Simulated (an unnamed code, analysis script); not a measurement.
# CrAgS2: energy against the total moment, part 2 of 2

Aim: the energy of CrAgS2 as its total moment is fixed at a series of values, and its answer to a field.

unnamed code; LDA with U = 3.5 eV on Cr d, PAW set soft_2 (files made for PBE).

So far. Step 2 (Starting state): The run ends ferromagnetic on the main sites, with smaller opposed moments on others, with a net moment of 3 μB a cell. With one Cr atom carrying the moment, parallel order of its images is forced by the cell, not found.

The database entry behind the starting cell differs from later determinations by our own check (c about 0.3 % short), so it need not match the best structure at ambient conditions.

In doubt: warnings of the run leave room for a lower electronic state, so energies may not be the lowest and differences between runs may mislead.

## (3) The non-magnetic reference

Level of this step: unnamed-code DFT without spin polarisation; LDA+U, PAW default (unnamed code).

The state without spin is the zero of E(M).

Input file input.yaml:

```yaml
crystal:
  lattice:
    - [1.7487, 1.0096124157, 6.827]
    - [-1.7487, 1.0096124157, 6.827]
    - [0.0, -2.0192248315, 6.827]
  atoms:
    - { symbol: Cr, position: [0.0, 0.0, 0.0] }
    - { symbol: Ag, position: [0.156, 0.156, 0.156] }
    - { symbol: S, position: [0.2713, 0.2713, 0.2713] }
    - { symbol: S, position: [0.7341, 0.7341, 0.7341] }
kpoints:
  mp_grid: { grid: [6, 6, 6] }
hamiltonian:
  xc: lda
  hubbard: { sites: [{ species: Cr, l: d, u_eff: 3.5 }] }
scf:
  occupations: { method: fermi_dirac, width: 0.02 }
  max_iter: 120
  convergence: { dr2_threshold: 1.0e-08 }
basis:
  ecutwfc: 420.0
output:
  eigenvalues: true
```

Command:

```sh
dft run input.yaml --threads 1 --pin off --max-ram 2048MiB --backend cpu --events-out ev --progress --plain --runs-dir out
```

Numbers of over 12 decimals in the logs are rounded to 6 here.

What it wrote:

```text
[...]
Crystal: 4 atoms, lattice volume = 72.319 Å³
Basis set: ecut = 420 eV, 1415 PW (Γ), FFT grids on a1−a3, a2−a3, a3
Bands: 27, of which v1, the nominal top of the filled ones, is band 23 counted from 1 (22 counted from 0)
Symmetry: 6 space group operations
[...]
k-points: 32 of 216 (time reversal used)
[...]
SCF iter   1: F=—  HF=-12517.155275 eV  |F-HF|=—  |Δ(HF+E_count)|=         —  Δρ=6.49e-2  dr2=3.05e0  ethr=3.10e-3  ⟨swp⟩=5.8  Hψ=3303  notcnv=0
[...]
SCF iter  18: F=-12516.666288 eV  HF=-12516.666288 eV  |F-HF|=1.06e-9  |Δ(HF+E_count)|=  9.46e-10  Δρ=1.38e-6  dr2=1.45e-9  ethr=2.22e-11  ⟨swp⟩=2.0  Hψ=1684  notcnv=0
SCF 1 converged in 18 iterations: F = -12516.666288 eV  dr2 = 1.45e-9
[...]
Following the negative reading down, search 1: the free energy F (with its fill's electron-count term) along its direction. At the converged state itself: F - F(close) = +2.001e-11 eV
  point 1 (+, 4.0e-4 eV away): F - F(close) = -1.541e-4 eV
  point 2 (+, 1.6e-3 eV away): F - F(close) = -6.268e-4 eV
  point 3 (+, 6.4e-3 eV away): F - F(close) = -2.579e-3 eV
  point 4 (+, 2.6e-2 eV away): F - F(close) = -1.038e-2 eV
  point 5 (+, 1.0e-1 eV away): F - F(close) = -3.783e-2 eV
  point 6 (+, 4.1e-1 eV away): F - F(close) = -1.343e-1 eV
  point 7 (+, 1.6e0 eV away): F - F(close) = -3.016e-1 eV
  point 8 (+, 6.6e0 eV away): F - F(close) = -1.468e-1 eV
  point 9 (-, 1.0e-1 eV away): F - F(close) = -1.872e-2 eV
  point 10 (-, 4.1e-1 eV away): F - F(close) = -3.514e-2 eV
  point 11 (-, 1.6e0 eV away): F - F(close) = -4.143e-3 eV
[...]
iter 1 solved again at ethr=5.15e-5 eV; its pass at ethr=3.10e-3 eV (dr2=2.32e-2 eV) is discarded
[...]
SCF iter  10: F=-12516.983454 eV  HF=-12516.983454 eV  |F-HF|=2.44e-9  |Δ(HF+E_count)|=   1.08e-8  Δρ=1.86e-6  dr2=3.71e-9  ethr=2.22e-11  ⟨swp⟩=1.3  Hψ=1934  notcnv=0
SCF 2 converged in 10 iterations: F = -12516.983454 eV  dr2 = 3.71e-9
The result is that of the SCF that stage 1 started: 0.32 eV lower in free energy than the state whose close was followed first; 18 iterations were spent on what was left
SCF converged after 10 iterations
Free energy (F): -12516.983454 eV
[...]
Internal energy: -12516.975343 eV  (E = F + TS)
E sigma→0 (E₀):  -12516.979399 eV
Entropy (-TS):   -0.008111 eV (-2.028 meV/atom)
Fermi energy:    9.988105 eV
[...]
--- Band table (eV; the first three rows and the last of 32) ---
  k-point 0: bands = [... 19 lower, 8.7205, 8.7205, 9.7729, 9.7729, 10.4407, 12.0806, 12.8279, 12.8279]
  k-point 1: bands = [... 19 lower, 8.3410, 9.0577, 9.3656, 10.0765, 10.6234, 11.9662, 12.5873, 13.0679]
  k-point 2: bands = [... 19 lower, 8.2920, 8.6976, 9.2044, 10.0975, 11.0306, 11.7815, 12.3488, 14.1322]
  k-point 31: bands = [... 19 lower, 8.7409, 8.7409, 9.4115, 9.4115, 11.1114, 13.0238, 13.0238, 13.6512]
Occupation matrices written to <dir>
```

Elapsed: 34 s, on 1 thread of Arm Neoverse V2, shared host; peak memory 0.36 GiB.

The free collinear run lies 2652 meV below it.

## (4) Total moment fixed at 0.355 μB

Two Fermi levels, one a spin, hold the total moment exactly, which reaches states that a free run would leave.

input.yaml, the sections that differ from step 3:

```yaml
crystal:
  lattice:
    - [1.7487, 1.0096124157, 6.827]
    - [-1.7487, 1.0096124157, 6.827]
    - [0.0, -2.0192248315, 6.827]
  atoms:
    - { symbol: Cr, position: [0.0, 0.0, 0.0], spin: 0.355 }
    - { symbol: Ag, position: [0.156, 0.156, 0.156] }
    - { symbol: S, position: [0.2713, 0.2713, 0.2713] }
    - { symbol: S, position: [0.7341, 0.7341, 0.7341] }
magnetization:
  spin_polarized: true
  initial_magnetization: 0.355
  spin_locking: { lock_magnetization: hard }
# kpoints, hamiltonian, scf, basis: as in step 3
# output: removed
```

What it wrote:

```text
basis.fft_grid_basis auto: the FFT boxes are laid along the combinations [[1, 0, -1], [0, 1, -1], [0, 0, 1]] of the cell's own vectors, 3.497, 3.497 and 7.119 Å long. The dense box has 24×24×48 points. Along the cell's own vectors, as sized, it would have 48×48×48, 4.00 times as many. Of the 6 symmetry operations that the crystal satisfies within crystal.symmetry.tolerance (time reversal apart; of a slab, those that  [...]
Cr: projections on atomic orbitals take those of the free atom [Ne] 3s2 3p6 3d5 4s1, of charge +0.00 (hamiltonian.pseudopotentials.projection_atoms); the dataset's partial waves leave at most 7.0e-7 of an orbital's norm unspanned inside its sphere
Ag: projections on atomic orbitals take those of the free atom [Ar 3d10] 4s2 4p6 4d10 5s1, of charge +0.00 (hamiltonian.pseudopotentials.projection_atoms); the dataset's partial waves leave at most 1.2e-5 of an orbital's norm unspanned inside its sphere
S: projections on atomic orbitals take those of the free atom [Ne] 3s2 3p4, of charge +0.00 (hamiltonian.pseudopotentials.projection_atoms); the dataset's partial waves leave at most 1.6e-7 of an orbital's norm unspanned inside its sphere
Engine: dft, aarch64-unknown-linux-gnu
Pseudopotentials: kind: paw
Pseudopotential: Cr, paw, valence charge 14, recommended cutoff 420 eV (normal), Cr.paw
Pseudopotential: Ag, paw, valence charge 19, recommended cutoff 420 eV (normal), Ag.paw
Pseudopotential: S, paw, valence charge 6, recommended cutoff 420 eV (normal), S.paw
Functional definition: SPW92
  exchange = slater_x
  correlation = pw_c
Crystal: 4 atoms, lattice volume = 72.319 Å³
Basis set: ecut = 420 eV, 1415 PW (Γ), FFT grids on a1−a3, a2−a3, a3
Bands: 28, of which v1, the nominal top of the filled ones, is band 23 counted from 1 (22 counted from 0)
Symmetry: 6 space group operations
Space group: R3m (ITA 160), of the structure as read, at distance tolerance 4.2e-5 Å
Magnetic group: BNS 160.65 (UNI 1295), of the structure as read, at distance tolerance 4.2e-5 Å
k-points: 32 of 216 (time reversal used)
Non-local potential: Cr, projectors of the file, l = 0: 3, l = 1: 2, l = 2: 3, l = 3: 1
Non-local potential: Ag, projectors of the file, l = 0: 3, l = 1: 2, l = 2: 2, l = 3: 1
Non-local potential: S, projectors of the file, l = 0: 2, l = 1: 2, l = 2: 2
PAW form: soft (Blöchl's): semilocal exchange-correlation on the pseudo side does not see the compensation charge
PAW frozen core: Cr, regenerated for the run's functional, and the local potential with it (the file was generated under x = pbe(κ = 0.804, μ = 0.219515), c = pbe(β = 0.066725))
[...]
spin=Collinear: Kerker preconditioning applied to the charge; magnetization (m = ρ↑ − ρ↓) channel mixes plain (no charge-response kernel on spin).
[...]
SCF 3 converged in 3 iterations: F = -12518.005841 eV  dr2 = 6.73e-10
Symmetry: 1 space group operations
k-points: 112 of 216 (time reversal used)
[...]
spin=Collinear: Kerker preconditioning applied to the charge; magnetization (m = ρ↑ − ρ↓) channel mixes plain (no charge-response kernel on spin).
[...]
SCF converged after 3 iterations
Stability not told: the SCF's own minimisation came to no verdict on its close; the lowest value that the minimisation read is 3.4e-2 (residual 7.2e-4): no lower mode is shown, and none is ruled out
Magnetization: 0.3550 μB (22.6775 up, 22.3225 down)
Absolute magnetization: 1.7509 μB (∫|ρ↑−ρ↓|, with the PAW one-centre terms)
Spin contamination: 1.1926 ħ² per cell (⟨S²⟩ above its minimum at these occupations)
Per-site moments (μB) at R_I (Å): [(0.613331, 0.984091), (-0.036055, 0.97410196125), (-0.093077, 0.97410196125), (-0.113477, 1.009126)]
Free energy (F): -12518.005841 eV
Harris-Foulkes:  -12518.005841 eV  (|F-HF|=5.97e-10)
Internal energy: -12518.003000 eV  (E = F + TS)
E sigma→0 (E₀):  -12518.004420 eV
Entropy (-TS):   -0.002841 eV (-0.710 meV/atom)
Fermi energy:    10.207425 (↑ 9.366053, ↓ 11.048797) eV
--- Per-component energies (eV) ---
  E_band       = -592.657401
  E_kinetic    = 1082.622247
  E_local      = -5031.337486  (includes V_loc(G=0)·N_el)
  E_nonlocal   = 231.940532
  E_hartree    = 2189.268647
  E_xc         = -512.117968
  E_vxc        = -584.396430  (∫ρ·V_xc dr)
  E_hubbard    = 2.487945  (on-site DFT+U / exact-exchange correction)
  E_vhub       = -3.590841  (the Hubbard potential's part of the band-sum identity)
  E_paw        = -6050.625800  (= ΣΔE_a)
  E_vpaw       = -666.433233  (= ΣTr[D̂ρ^β])
  E_aug_tail   = 0.000615  (compensation charges beyond the density's cutoff)
  E_ewald      = -4431.638060
  E_core_change = 1.396327  (= ΣΔE_core)
  E_smearing   = -0.002841  (= −TS)
  E_closure    = 0.000000  (closes the sum)
  Σ components = -12518.005841   (vs F -12518.005841, Δ=0.00e0)
--- Band table (eV; the first three rows and the last of 136) ---
  k-point 0 ↑: bands = [... 19 lower, 8.4618, 8.6142, 9.8221, 9.8248, 11.0385, 12.2167, 12.5825, 12.5999, ... 1 higher]
  k-point 1 ↑: bands = [... 19 lower, 8.0312, 8.9671, 9.2576, 9.7807, 11.2854, 11.6958, 12.3621, 13.1946, ... 1 higher]
  k-point 2 ↑: bands = [... 19 lower, 7.7139, 8.4009, 9.0708, 9.3592, 11.5341, 11.6298, 12.2728, 14.1753, ... 1 higher]
  k-point 67 ↓: bands = [... 19 lower, 8.9859, 9.3319, 9.3471, 10.7304, 11.5241, 13.2380, 13.3561, 13.6375, ... 1 higher]
Occupation matrices written to <dir>
Error: SIGTERM received: cancelled ahead of the end of the searches for a lower state and the checks behind the self-consistent cycle: the result that stood is reported, with what was made of it, and may lie above the state on which the run would have ended. Run again (if it sets checkpoint.write, name a new directory there), the deck makes the searches and checks
```

The job ended after 5.1 min (1 thread; peak memory 1.3 GiB).

The run was cut off at the time left to it in the session, and no result is taken from it.

## (5) Total moment fixed at 0.709 μB

input.yaml: that of step 4 with these lines changed.

```diff
@@ -6,3 +6,3 @@
   atoms:
-    - { symbol: Cr, position: [0.0, 0.0, 0.0], spin: 0.355 }
+    - { symbol: Cr, position: [0.0, 0.0, 0.0], spin: 0.709 }
     - { symbol: Ag, position: [0.156, 0.156, 0.156] }
@@ -12,3 +12,3 @@
   spin_polarized: true
-  initial_magnetization: 0.355
+  initial_magnetization: 0.709
   spin_locking: { lock_magnetization: hard }
```

What it wrote:

```text
basis.fft_grid_basis auto: the FFT boxes are laid along the combinations [[1, 0, -1], [0, 1, -1], [0, 0, 1]] of the cell's own vectors, 3.497, 3.497 and 7.119 Å long. The dense box has 24×24×48 points. Along the cell's own vectors, as sized, it would have 48×48×48, 4.00 times as many. Of the 6 symmetry operations that the crystal satisfies within crystal.symmetry.tolerance (time reversal apart; of a slab, those that  [...]
[...]
an SCF along what the orbitals of the run's state read of its open shells (or to have them read: on a GPU, or by another smearing), with 4 of the crystal's symmetry operations given up (68 k-points in place of 32), reached no lower state that the run goes on to. This is no proof of a minimum
Symmetry: 1 space group operations
k-points: 112 of 216 (time reversal used)
[...]
spin=Collinear: Kerker preconditioning applied to the charge; magnetization (m = ρ↑ − ρ↓) channel mixes plain (no charge-response kernel on spin).
[...]
```

Elapsed: 5.2 min, on 1 thread; peak memory 1.3 GiB.

The run was cut off at the time left to it in the session, and no result is taken from it.

[Logs and program files are shortened in this print: banners, set-up blocks, solver, clock and traceback lines can be left out without a mark of their own.]

[Logs are printed without paths, hosts, clocks, repeated set-up lines and the standing remarks that a program may print on its own settings, such as how far it seeks lower states.]

[Hosts, paths, dates, database ids (printed as entryN), source tags and the programs' standing remarks are cut or masked in the printed files.]
